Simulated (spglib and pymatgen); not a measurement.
MnV is modelled in the cubic space group Pm-3m (No. 221), the CsCl type structure, Pearson symbol cP2. Cell: a = 2.8558 Å, b = 2.8558 Å, c = 2.8558 Å, α = 90.00°, β = 90.00°, γ = 90.00°. Mn on 1a is surrounded by 8 V at 2.473 Å and 6 Mn at 2.856 Å. V on 1b is coordinated by 8 Mn at 2.473 Å and 6 V at 2.856 Å. (Neighbours: up to the widest gap in distance over summed covalent radii, below 1.35, at either atom.)

Problem. List the strongest reflections for Cu Kα radiation (λ = 1.54184 Å).

Solution. Simulated powder pattern, Cu Kα, λ = 1.54184 Å (kinematic, ideal powder, no thermal factors, no anomalous dispersion; the 30 strongest lines at most, above 1 %, up to 2θ = 90°):

```
2θ (°)  d (Å)  I/Imax (%)    hkl
------  -----  ----------  -----
44.89   2.019         100  (110)
65.35   1.428          14  (200)
82.79   1.166          28  (211)
```

Coordinates from mp-316 of the Materials Project (computed, not measured). Worked out with spglib and pymatgen to 0.01 Å.
